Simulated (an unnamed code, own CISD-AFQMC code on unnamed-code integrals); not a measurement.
CHBN, SMILES `[BH-]C#N` (lower triplet) (charge -1, multiplicity 3). This triplet lies 0.27 eV below the relaxed singlet at the level B3LYP/aug-cc-pVTZ // PBE0-D3(BJ)/def2-TZVPD (unnamed code).

Cartesian coordinates (Å):
SMILES: N#C[BH-]
```xyz
4

B     -0.8278     0.0347    -0.4665
C      0.6360    -0.0443    -0.5864
N      1.8030    -0.1113    -0.7582
H     -1.6113     0.1209     0.4295
```
Charge -1, spin multiplicity 3.

Frozen-core correlation energies in aug-cc-pVDZ at a geometry from PBE0-D3(BJ)/def2-TZVPD, on an HF energy of -117.55402 Ha (<S^2> = 2.18). Wave-function levels are from the unnamed code, the walk from an own CISD-AFQMC code on the unnamed code integrals (time step 0.005/Ha, trial state from CCSD amplitudes, largest double 0.03).

| level | correlation energy (mHa) |
|---|---|
| MP2 | -342.8 |
| CCSD | -372.9 |
| CCSD(T) | -389.8 |

Q: What correlation energy does phaseless AFQMC give, and where does it lie among these levels?

A: -392.1 ± 0.4 mHa (one standard error). AFQMC minus each level: MP2 -49.3 mHa, CCSD -19.2 mHa, CCSD(T) -2.2 mHa. The trial state is poor here (a large double or spin contamination), so the constraint can bias the walk beyond its error bar.
